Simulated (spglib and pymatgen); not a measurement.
Simulated powder pattern, Co Kα, λ = 1.79026 Å (kinematic, ideal powder, no thermal factors, no anomalous dispersion; the 14 strongest lines at most, above 1 %, up to 2θ = 90°):

| 2θ (°) | I/Imax (%) |
|---|---|
| 10.68 | 20 |
| 31.73 | 45 |
| 32.41 | 8.4 |
| 38.83 | 14 |
| 40.39 | 7.2 |
| 44.78 | 39 |
| 51.45 | 100 |
| 55.44 | 14 |
| 56.08 | 48 |
| 57.39 | 6.8 |
| 65.88 | 12 |
| 67.87 | 5.1 |
| 82.81 | 18 |
| 83.33 | 16 |

Task: To which candidate does the pattern belong?
(A) Fe2SbTe3, Pm (No. 6), a = 5.3370 Å, b = 3.7936 Å, c = 6.3126 Å, α = γ = 90.00°, β = 90.84°
(B) Ni6SbTe2, I4mm (No. 107), a = b = 3.8084 Å, c = 19.2424 Å, α = β = γ = 90.00°
(C) Ta4NiTe4, Pbam (No. 55), a = 10.7812 Å, b = 18.6580 Å, c = 4.7572 Å, α = β = γ = 90.00°
(D) DySbTe3, R3m, hexagonal axes (No. 160), a = b = 4.3561 Å, c = 31.4143 Å, α = β = 90.00°, γ = 120.00°

Result: B, Ni6SbTe2, I4mm (No. 107), a = b = 3.8084 Å, c = 19.2424 Å, α = β = γ = 90.00°

Other candidates: Fe2SbTe3, DFT-relaxed, Materials Project mp-1224691; Ta4NiTe4, DFT-relaxed, Materials Project mp-1197091; DySbTe3, DFT-relaxed, Materials Project mp-1225550.

Structure: Materials Project mp-1219798, relaxed with DFT. (spglib and pymatgen; tolerance 0.01 Å.)
